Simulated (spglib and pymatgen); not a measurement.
This cell was written in a non-standard basis with a shifted origin.

```cif
data_Hf2V4
_chemical_formula_sum 'Hf2 V4'
_space_group_name_H-M_alt 'P 1'
_space_group_IT_number 1
_cell_length_a 5.15434
_cell_length_b 7.28934
_cell_length_c 5.15434
_cell_angle_alpha 45.000
_cell_angle_beta 60.000
_cell_angle_gamma 45.000
loop_
_space_group_symop_operation_xyz
  'x, y, z'
loop_
_atom_site_label
_atom_site_type_symbol
_atom_site_fract_x
_atom_site_fract_y
_atom_site_fract_z
_atom_site_occupancy
Hf1 Hf 0.66885 0.21877 0.29490 1
Hf2 Hf 0.16885 0.46877 0.79490 1
V1 V 0.91885 0.84377 0.04490 1
V2 V 0.41885 0.84377 0.54490 1
V3 V 0.91885 0.34377 0.54490 1
V4 V 0.41885 0.84377 0.04490 1
```

**Question.** Find the space group, the conventional cell and the occupied Wyckoff positions.

**Answer.** Cubic, point group m-3m, Pearson symbol cF24, cubic Laves (MgCu2 type) structure; the primitive cell holds 6 atoms. Sites, in one of the equivalent choices of origin:

Space group Fd-3m, origin choice 1 (No. 227); a = 7.2893 Å, b = 7.2893 Å, c = 7.2893 Å, α = 90.00°, β = 90.00°, γ = 90.00°

```
atom  site  symmetry       x       y       z
----  ----  --------  ------  ------  ------
Hf      8b      -43m  0.5000  0.5000  0.5000
V      16c      .-3m  0.1250  0.1250  0.1250
```

Coordinates from mp-1043 of the Materials Project (computed, not measured). Analysis: spglib and pymatgen, 0.01 Å.
